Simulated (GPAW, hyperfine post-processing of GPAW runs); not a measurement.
# Reading the 7Li spectrum of LiNi3OF5

Calculated values: DFT, revPBE+U, plane-wave PAW, GPAW setups, collinear spin, scalar-relativistic (GPAW), contact and point-dipole shifts scaled to 330 K with Θ = 0 K (a pure Curie law); spin-only moments, above the ordering temperature.

```xyz
10
Lattice="5.1335 0.0000 0.0000 -2.5297 4.4797 0.0000 -0.0737 -2.8688 4.6719" Properties=species:S:1:pos:R:3 pbc="T T T"
Ni   -0.0734    0.1356    2.0352
Ni   -0.0126    2.8911    0.2287
Ni    2.5883   -1.4309    4.5432
F     1.7644    2.9206    1.1742
F     3.4933    0.0683    3.4711
F     0.7601    1.4433    3.4956
F     1.7230    0.0857    1.1152
F     0.7875   -1.2444    3.5130
O    -1.0298    1.5486    1.1651
Li    2.6496    1.6365    2.6185
```

7Li MAS at 11.7 T (193.6 MHz), 20 kHz, 330 K; contact and dipolar shift alone, no orbital or quadrupolar part; lines under 1.5 % of the strongest are left out. Lines of the NMR spectrum (strongest = 100):

| position (ppm) | intensity |
| --- | --- |
| -90.8 | 5.1 |
| 12.5 | 23 |
| 115.8 | 100 |
| 219.1 | 25 |
| 322.4 | 4.3 |

**Question.** Which lines are isotropic ones rather than spinning sidebands, and which Li atoms give them?

Sidebands are spaced by 103 ppm (the spinning rate over the resonance of 193.6 MHz). An isotropic line need not be the tallest: it is the area-weighted centre of its own family of sidebands, and the one that stays put when the rate is changed. Isotropic shifts: 116 ppm for atom 10 (13 Ni through links of 77 to 133° (18)), reduced anisotropy -161 ppm.

Measured cost of this study's runs, whether or not they are used above (GPAW, SCF, LiNi3OF5, 10 atoms, k-mesh 5×5×4), all on 4 MPI ranks of Arm Neoverse V1, shared host:

| level | cutoff | runs | wall time |
| --- | --- | --- | --- |
| revPBE+U, spin-polarised | 500 eV | 6 | 3.6 to 8 min each |
| revPBE, spin-polarised | 500 eV | 1 | 3.7 min |
| LDA+U, spin-polarised | 500 eV | 1 | 4.4 min |
| revPBE+U, spin-polarised | 650 eV | 1 | 8 min |

[Logs are printed without paths, hosts, clocks, repeated set-up lines and the standing remarks that a program may print on its own settings, such as how far it seeks lower states.]

[Hosts, paths, dates, database ids (printed as entryN), source tags and the programs' standing remarks are cut or masked in the printed files.]
